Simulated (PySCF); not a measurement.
Gas-phase reaction: AlOCl + 2 ClO + AlH2Cl ⇌ 2 AlHCl2 + 3 O

Energies from PySCF, thermal terms from the rigid-rotor harmonic-oscillator model, ideal gas at 1 bar. S°(298 K) at PBE0/def2-TZVP differs from the NASA 1993 table for AlOCl (+8 J/mol/K); whether the harmonic model or the table's entry is off was not settled. † marks an energy on the PBE0/def2-TZVP geometry and frequencies; other levels use their own. Open shells (unrestricted): ClO (multiplicity 2, electronic degeneracy 4), O (multiplicity 3, electronic degeneracy 9); the rest are closed-shell singlets. Spin-orbit splitting is ignored; it lowers the true energy and changes the entropy of ClO, O. B3LYP is the form with VWN-RPA correlation. AlH2Cl, AlHCl2: computed as isolated molecules; such fragments, hydroxides, amides, oligomers or adducts are transient or little studied in the gas. The harmonic model lacks anharmonicity and excited electronic states, which grow with temperature; levels with a mode under 35 cm⁻¹ are left out.

| level | ΔE electronic, kJ | ΔH°(298 K), kJ | ΔS°(298 K), J/K | ΔG°(1200 K), kJ |
|---|---|---|---|---|
| B3LYP/def2-TZVP† | 207 | 202 | 99 | 71 |
| PBE/def2-SVP | 283 | 280 | 97 | 152 |
| PBE/def2-TZVP† | 346 | 341 | 99 | 210 |
| PBE0/def2-QZVP† | 182 | 177 | 99 | 46 |
| PBE0/def2-SVP† | 94 | 90 | 99 | -41 |
| PBE0/def2-TZVP | 174 | 169 | 99 | 39 |
| LDA/def2-TZVP† | 528 | 524 | 99 | 393 |
| ωB97M-V/def2-TZVP† | 172 | 167 | 99 | 36 |
| ωB97X-V/def2-TZVP† | 171 | 167 | 99 | 36 |
ΔH° is lowest at PBE0/def2-SVP† and highest at LDA/def2-TZVP†. No reference value is set beside these.
